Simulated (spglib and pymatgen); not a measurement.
NdTiGe in P4/nmm

Space group P4/nmm, origin choice 1 (No. 129); a = b = 4.113 Å, c = 8.040 Å, α = β = γ = 90.00°

```json
[
 {"atom": "Nd", "site": "2c", "symmetry": "4mm", "x": "0.0000", "y": "0.5000", "z": "0.3487"},
 {"atom": "Ti", "site": "2a", "symmetry": "-4m2", "x": "0.0000", "y": "0.0000", "z": "0.0000"},
 {"atom": "Ge", "site": "2c", "symmetry": "4mm", "x": "0.5000", "y": "0.0000", "z": "0.2257"}
]
```

Q: List all atoms of the conventional cell.

A: 6 atoms, in fractional coordinates:

| atom | x | y | z |
|---|---|---|---|
| Nd | 0.0000 | 0.5000 | 0.3487 |
| Nd | 0.5000 | 0.0000 | 0.6513 |
| Ti | 0.0000 | 0.0000 | 0.0000 |
| Ti | 0.5000 | 0.5000 | 0.0000 |
| Ge | 0.0000 | 0.5000 | 0.7743 |
| Ge | 0.5000 | 0.0000 | 0.2257 |

The structure is the DFT-relaxed one (GGA, GGA+U or r2SCAN) of Materials Project entry mp-22331. Worked out with spglib and pymatgen to 0.01 Å.
